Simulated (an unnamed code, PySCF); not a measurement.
System: C3H7Se, net charge 0, doublet state. It need not be the lowest isomer of its formula. 
Structure (B3LYP-D3(BJ)/def2-TZVP (unnamed code) minimum search):
```xyz
11

C      1.4367     0.5765    -0.8404
Se     0.4752    -0.4373     0.3769
C     -1.2052     0.5964     0.3566
C     -1.9765     0.4736    -0.9463
H      1.1293     1.5857    -1.0700
H      2.4212     0.2289    -1.1113
H     -0.9364     1.6288     0.5775
H     -1.7735     0.2087     1.2015
H     -2.2539    -0.5624    -1.1428
H     -1.3826     0.8271    -1.7894
H     -2.8914     1.0709    -0.9010
```
Charge 0, spin multiplicity 2.

Property: atomisation energy (electronic, to ground-state atoms), in kJ/mol. Cores are frozen in the correlated levels unless marked. UHF or UKS for open shells. Spin-orbit coupling is left out. The frozen core is the preceding noble-gas configuration, with the filled d and f shells of earlier blocks. Non-relativistic. The coupled-cluster limit lacks core correlation, which all-electron functionals hold. CBS marks a two-point X^-3 extrapolation of the correlation energy; Hartree-Fock from the larger set. [CCSD(T)-MP2]/basis is that difference in the basis named.

```csv
level,program,atomisation energy (kJ/mol)
SVWN5/def2-TZVPD,unnamed code,?
revPBE-D4/def2-TZVPD,unnamed code + dftd4,3948.7
BHLYP/def2-TZVPD,unnamed code,?
TPSSh-D4/def2-TZVPD,PySCF + dftd4,?
r2SCAN0-D4/def2-TZVPD,unnamed code + dftd4,3928.1
M06-2X/def2-TZVPD,PySCF,3909.2
HSE06-D4/def2-TZVPD,unnamed code + dftd4,?
LC-wPBE-D3(BJ)/def2-TZVPD,unnamed code + dftd3,3946.8
B2GP-PLYP/def2-TZVPD,unnamed code,3878.8
B2PLYP/def2-TZVPD,unnamed code,3889.3
CCSD/cc-pVDZ,unnamed code,3609.3
CCSD/cc-pVTZ,unnamed code,3791.3
"RI-MP2/CBS(cc-pVTZ,cc-pVQZ)+[CCSD(T)-MP2]/cc-pVTZ",unnamed code,3939.8
```

Problem. What belongs in the gaps?

Solution. 
- SVWN5/def2-TZVPD, atomisation energy (kJ/mol): 4503.5
- BHLYP/def2-TZVPD, atomisation energy (kJ/mol): 3829.9
- TPSSh-D4/def2-TZVPD, atomisation energy (kJ/mol): 3998.2
- HSE06-D4/def2-TZVPD, atomisation energy (kJ/mol): 3979.8
